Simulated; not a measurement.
Final energies of [silole]+ in kcal/mol relative to the state "doublet", each level at its own relaxed geometry (unnamed code in def2-TZVP; the program runs unrestricted). A star marks a level that ends at another structure (bonds, symmetry or shape) than PBE0. These are local relaxations, not a global search.

The multiplicity alone is fixed; the levels may sit in different spatial states of the open shells.

The structure taken as zero, at PBE0/def2-TZVP:

```xyz
11

C     -1.0584     0.7637    -0.3601
C      0.2293     1.2770    -0.2551
Si     1.4194    -0.0937     0.2684
C     -0.0431    -1.2895     0.2895
C     -1.2047    -0.6142    -0.0676
H     -1.9132     1.3688    -0.6480
H      0.4245     2.3242    -0.4631
H      1.9874     0.1313     1.6134
H      2.4055    -0.4211    -0.7816
H     -0.0715    -2.3479     0.5283
H     -2.1751    -1.0987    -0.1242
```
Charge +1, spin multiplicity 2.

```tsv
state	ends at PBE0 as	PBE	r2SCAN	B3LYP (VWN5)	PBE0
quartet	bonds of the start (Cs)	73.9*	71.9	80.4	77.3
doublet	bonds of the start (C2v)	0.0	0.0	0.0	0.0
```

* quartet, PBE: same bonds (C2); against PBE0: sorted bond angles differing by up to 16°; C–C–Si–C torsions 4° against 28°.
